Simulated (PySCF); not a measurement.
Gas-phase reaction: 2 SiH2(NH2)2 = 2 H3SiNH2 + 2 H + N2

Computed with PySCF and rigid-rotor harmonic-oscillator thermochemistry at 1 bar. † marks an energy on the PBE0/def2-TZVP geometry and frequencies; other levels use their own. MP2 and CCSD(T) freeze the core. Open shells (unrestricted): H (multiplicity 2); the rest are closed-shell singlets. B3LYP is the form with VWN-RPA correlation. No R ln 2 is added for the mirror-image form of SiH2(NH2)2. SiH2(NH2)2, H3SiNH2: computed as isolated molecules; such fragments, hydroxides, amides, oligomers or adducts are transient or little studied in the gas. MP2 isn't extrapolated to the basis-set limit; its ΔH°(298 K) is 527.3 kJ in def2-SVP and 611.9 kJ in def2-TZVPP. CCSD(T) isn't extrapolated to the basis-set limit; its ΔH°(298 K) is 534.5 kJ in def2-SVP and 617.5 kJ in def2-TZVPP. The harmonic model lacks anharmonicity and excited electronic states, which grow with temperature; levels with a mode under 35 cm⁻¹ are left out. Internal rotation in SiH2(NH2)2, H3SiNH2 is treated as a harmonic vibration of one conformer, which makes the entropy rough.

| level | ΔE electronic, kJ | ΔH°(298 K), kJ | ΔS°(298 K), J/K | ΔG°(1400 K), kJ |
|---|---|---|---|---|
| B3LYP/def2-TZVP† | 694 | 623 | 370 | 94 |
| CCSD(T)/def2-TZVPP† | 688 | 617 | 370 | 88 |
| HF/def2-TZVP† | 544 | 474 | 370 | -55 |
| M06-2X/def2-TZVP† | 716 | 646 | 370 | 117 |
| MP2/def2-SVP† | 598 | 527 | 370 | -2 |
| MP2/def2-TZVPP† | 682 | 612 | 370 | 83 |
| PBE/def2-SVP | 663 | 596 | 368 | 70 |
| r2SCAN/def2-TZVP† | 721 | 650 | 370 | 121 |
| LDA/def2-TZVP† | 835 | 765 | 370 | 236 |
| ωB97X-V/def2-TZVP† | 702 | 632 | 370 | 103 |
ΔH° is lowest at HF/def2-TZVP† and highest at LDA/def2-TZVP†. No reference value is set beside these.
